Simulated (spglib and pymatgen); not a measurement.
Space group C2/c (No. 15); a = 7.381 Å, b = 11.549 Å, c = 5.238 Å, α = γ = 90.00°, β = 131.06°

```json
[
 {"atom": "La", "site": "4e", "symmetry": "2", "x": "0.0000", "y": "0.3706", "z": "0.2500"},
 {"atom": "Nb", "site": "4e", "symmetry": "2", "x": "0.0000", "y": "0.1045", "z": "0.7500"},
 {"atom": "O", "site": "8f", "symmetry": "1", "x": "0.2386", "y": "0.0323", "z": "0.1875"},
 {"atom": "O", "site": "8f", "symmetry": "1", "x": "0.3491", "y": "0.2942", "z": "0.3393"}
]
```

Problem. Do the factor-group analysis of the Γ-point phonons.

Solution. Point group 2/m, 12 atoms in the primitive cell, 36 modes. Γ = 8Ag + 10Bg + 8Au + 10Bu. Acoustic: Au + 2Bu. IR active: 7Au + 8Bu. Raman active: 8Ag + 10Bg. Silent: none. (Labels as in phonopy's character tables, standard setting.)

Problem. State what symmetry allows for the dielectric, piezoelectric and elastic tensors.

Solution. 
* **Point group**: 2/m
* **Centre of inversion**: yes
* **Chiral (Sohncke) group**: no
* **Spontaneous polarisation**: forbidden
* **Dielectric tensor**: 4 independent; non-zero ε11, ε22, ε33, ε13
* **Piezoelectric tensor**: all zero
* **Elastic tensor**: 13 independent; non-zero C11, C12, C13, C15, C22, C23, C25, C33, C35, C44, C46, C55, C66

(Cartesian frame: b along y, a along x; Voigt indices.)

Structure: Materials Project mp-542724, relaxed with DFT. Analysis: spglib and pymatgen, 0.01 Å.
